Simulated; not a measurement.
Pulling on the C2–H5 bond in CHF3 (SMILES FC(F)F) (multiplicity 1 held, fragments rigid). Energies count from the point at 1.090 Å.
Geometry at that point (charge 0, multiplicity 1):
```xyz
5

F      1.114    -0.585    -0.103
C      0.006     0.027     0.338
F     -1.059    -0.686    -0.053
F     -0.063     1.240    -0.228
H      0.027     0.115     1.425
```

Restricted levels (R-, RO-) in cc, def2 and unpolarised 6-31G sets keep to the state of the molecule at rest. Unrestricted levels (U-) break spin symmetry where that is lower. Active spaces are followed from a long bond inwards. Levels need not reach the same state.

Correlated levels freeze the cores.

Run with Gaussian orbitals. Each number belongs to the level named beside it.

Energies in kJ/mol.

```csv
R (Å),R-HF/cc-pVTZ,R-r2SCAN/cc-pVTZ,R-wB97X-V/cc-pVTZ,U-MP2/cc-pVTZ,U-CCSD/cc-pVTZ,"FIC-MRCISD+Q on CASSCF(2,2)/cc-pVTZ"
0.872,112,122,124,118,118,118
0.981,18,24,25,22,22,22
1.090,0,0,0,0,0,0
1.199,23,15,16,18,18,18
1.308,68,51,53,58,57,56
1.472,155,120,126,134,131,129
1.635,247,194,205,221,209,204
1.908,391,305,330,382,329,312
2.181,516,397,436,438,415,388
2.508,637,480,538,462,460,441
2.944,758,556,641,471,475,470
3.489,862,610,730,474,479,479
```

Doubts at one or more of the structures used: a restricted determinant that unrestricted orbitals would lower (R-HF/cc-pVTZ, R-r2SCAN/cc-pVTZ, R-wB97X-V/cc-pVTZ); a spin-contaminated determinant (U-MP2/cc-pVTZ, U-CCSD/cc-pVTZ); T1 above 0.05 (U-CCSD/cc-pVTZ).
